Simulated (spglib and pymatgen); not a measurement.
LaInNi5: one structure

The cell below is in an arbitrary setting: basis, origin, orientation and order of atoms are not standard.

```xyz
28
Lattice="2.4758 4.2881 19.8864 -2.4758 4.2881 0.0000 -7.4273 4.2881 0.0000" Properties=species:S:1:pos:R:3 pbc="T T T"
In    -5.7769     9.5802    14.4902
In    -5.7769     6.7214     4.5470
In    -5.7769     6.7214    11.1095
In    -0.8254     1.0039     1.1663
La    -3.3012     8.1508    12.7999
La    -5.7769     9.5802    17.7715
La    -5.7769     6.7214     7.8283
La    -8.2527     8.1508     2.8567
Ni    -4.5469     4.5728     5.7965
Ni    -2.0554     4.5728     5.7965
Ni    -3.3012     5.2920     3.8007
Ni    -2.0554     4.5728     9.8601
Ni    -2.0711     7.4407    15.7397
Ni    -0.8254     5.2829    15.7397
Ni    -0.8254     6.7214    17.7715
Ni    -3.3012     8.1508    17.7715
Ni    -0.8254     2.4424     5.7965
Ni    -0.8254     6.7214    13.7439
Ni    -0.8254     3.8627     7.8283
Ni    -7.0227     8.8609     9.8601
Ni    -2.0711     7.4407    19.8033
Ni    -3.3011     9.5710    19.8033
Ni    -3.3011     6.7305     9.8601
Ni    -3.3012     5.2920     7.8283
Ni    -4.5312     7.4407    15.7397
Ni    -5.7769     9.5802    11.8559
Ni     0.4204     7.4407    19.8033
Ni    -5.7769     6.7214     1.9127
```

### Question
What is the symmetry of this crystal? Give space group, standard cell and sites.

### Answer
Hexagonal, point group 6/mmm, Pearson symbol hP28; the primitive cell holds 28 atoms. Sites, in one of the equivalent choices of origin:

Space group P6₃/mmc (No. 194); a = b = 4.9515 Å, c = 19.8864 Å, α = β = 90.00°, γ = 120.00°

| atom | site | symmetry | x | y | z |
|---|---|---|---|---|---|
| La | 2d | -6m2 | 0.6667 | 0.3333 | 0.2500 |
| La | 2a | -3m. | 0.0000 | 0.0000 | 0.0000 |
| In | 4f | 3m. | 0.6667 | 0.3333 | 0.0850 |
| Ni | 4f | 3m. | 0.3333 | 0.6667 | 0.0475 |
| Ni | 2b | -6m2 | 0.0000 | 0.0000 | 0.2500 |
| Ni | 2c | -6m2 | 0.3333 | 0.6667 | 0.2500 |
| Ni | 12k | .m. | 0.1656 | 0.3312 | 0.1478 |

The structure is the DFT-relaxed one (GGA, GGA+U or r2SCAN) of Materials Project entry mp-1212410. (spglib and pymatgen; tolerance 0.01 Å.)
